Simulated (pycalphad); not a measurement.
An equivalent pycalphad script:

```python
from pycalphad import Database, equilibrium, calculate, variables as v
import numpy as np
db = Database('COST507.tdb')
comps = ['TI', 'AL', 'VA']
phases = ['AL11TI5', 'AL2TI', 'AL3M_D022', 'ALM_D019', 'ALTI', 'BCC_A2', 'FCC_A1', 'HCP_A3', 'LIQUID']
eq = equilibrium(db, comps, phases, {v.X('AL'): 0.657, v.T: np.arange(2600, 499, -50), v.P: 101325, v.N: 1}, output=['HM', 'SM'])
```

Computed with pycalphad from the COST 507 light-alloy database (1999), at 1 atm. These are 1990s assessments: newer ones move some temperatures and phases. Amounts are mole fractions of atoms. Diffusion is slow at the low end, where real alloys seldom reach equilibrium.

Results at three of the temperatures:

```
T = 2350.00 K, P = 101325 Pa, N = 1 mol of atoms
G = -178804 J/mol, H = 54500 J/mol, S = 99.28 J/(mol K)  (SER reference)
chemical potentials (J/mol): Ti -194398, Al -170663
phase             fraction      x(Ti)      x(Al)
LIQUID              1.0000     0.3430     0.6570
```

```
T = 1950.00 K, P = 101325 Pa, N = 1 mol of atoms
G = -140421 J/mol, H = 39806 J/mol, S = 92.42 J/(mol K)  (SER reference)
chemical potentials (J/mol): Ti -156007, Al -132284
phase             fraction      x(Ti)      x(Al)
LIQUID              1.0000     0.3430     0.6570
```

```
T = 1700.00 K, P = 101325 Pa, N = 1 mol of atoms
G = -117928 J/mol, H = 30689 J/mol, S = 87.42 J/(mol K)  (SER reference)
chemical potentials (J/mol): Ti -133895, Al -109592
phase             fraction      x(Ti)      x(Al)
LIQUID              1.0000     0.3430     0.6570
```

Changes of the phase set, refined by bisection:

```json
[
 {"T (K)": "1674.2", "phases above": "LIQUID", "phases below": "ALTI + LIQUID"},
 {"T (K)": "1651.9", "phases above": "ALTI + LIQUID", "phases below": "AL11TI5 + ALTI"},
 {"T (K)": "1454.3", "phases above": "AL11TI5 + ALTI", "phases below": "AL2TI + ALTI"}
]
```

Database names, with the compositions (at.%) that they take in these runs: AL11TI5: Al 68 Ti 32; ALTI: Al 57-62 Ti 38-43; AL2TI: Al 67 Ti 33.
